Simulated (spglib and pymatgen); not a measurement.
Total pair distribution g(r) of the ideal crystal, all pairs weighted alike, broadened by a Gaussian of σ = 0.08 Å:

| r (Å) | g(r) |
|---|---|
| 1.6 | 0.00 |
| 1.7 | 0.07 |
| 1.8 | 0.75 |
| 1.9 | 1.64 |
| 2.0 | 1.30 |
| 2.1 | 1.79 |
| 2.2 | 1.80 |
| 2.3 | 0.88 |
| 2.4 | 0.59 |
| 2.5 | 0.71 |
| 2.6 | 1.43 |
| 2.7 | 1.86 |
| 2.8 | 1.59 |
| 2.9 | 1.04 |
| 3.0 | 0.56 |
| 3.1 | 0.58 |
| 3.2 | 0.80 |
| 3.3 | 0.35 |
| 3.4 | 0.36 |
| 3.5 | 1.12 |
| 3.6 | 2.00 |
| 3.7 | 1.40 |
| 3.8 | 0.80 |
| 3.9 | 0.94 |
| 4.0 | 1.29 |
| 4.1 | 0.96 |
| 4.2 | 0.71 |
| 4.3 | 0.80 |
| 4.4 | 1.06 |
| 4.5 | 1.09 |
| 4.6 | 1.41 |
| 4.7 | 1.10 |
| 4.8 | 0.64 |
| 4.9 | 0.71 |
| 5.0 | 1.06 |
| 5.1 | 1.34 |
| 5.2 | 1.23 |
| 5.3 | 1.19 |
| 5.4 | 0.87 |
| 5.5 | 0.87 |
| 5.6 | 0.84 |
| 5.7 | 0.65 |
| 5.8 | 0.43 |
| 5.9 | 0.31 |
| 6.0 | 0.59 |

### Question
Pick the candidate that matches the pair distribution.
(A) LiScF4, I4₁/a, origin choice 1 (No. 88), a = b = 5.0576 Å, c = 10.1799 Å, α = β = γ = 90.00°
(B) RbScF4, Cmcm (No. 63), a = 4.1033 Å, b = 12.9365 Å, c = 8.0125 Å, α = β = γ = 90.00°
(C) KSc2F7, Cmmm (No. 65), a = 6.5441 Å, b = 10.5896 Å, c = 4.0483 Å, α = β = γ = 90.00°
(D) ScOF, P2₁/c (No. 14), a = 5.2843 Å, b = 4.8830 Å, c = 5.7446 Å, α = γ = 90.00°, β = 91.28°

### Answer
A, LiScF4, I4₁/a, origin choice 1 (No. 88), a = b = 5.0576 Å, c = 10.1799 Å, α = β = γ = 90.00°

Other candidates: ScOF, DFT-relaxed, Materials Project mp-4662; KSc2F7, DFT-relaxed, Materials Project mp-28439; RbScF4, DFT-relaxed, Materials Project mp-1209160.

Structure: Materials Project mp-559598, relaxed with DFT. Worked out with spglib and pymatgen to 0.01 Å.
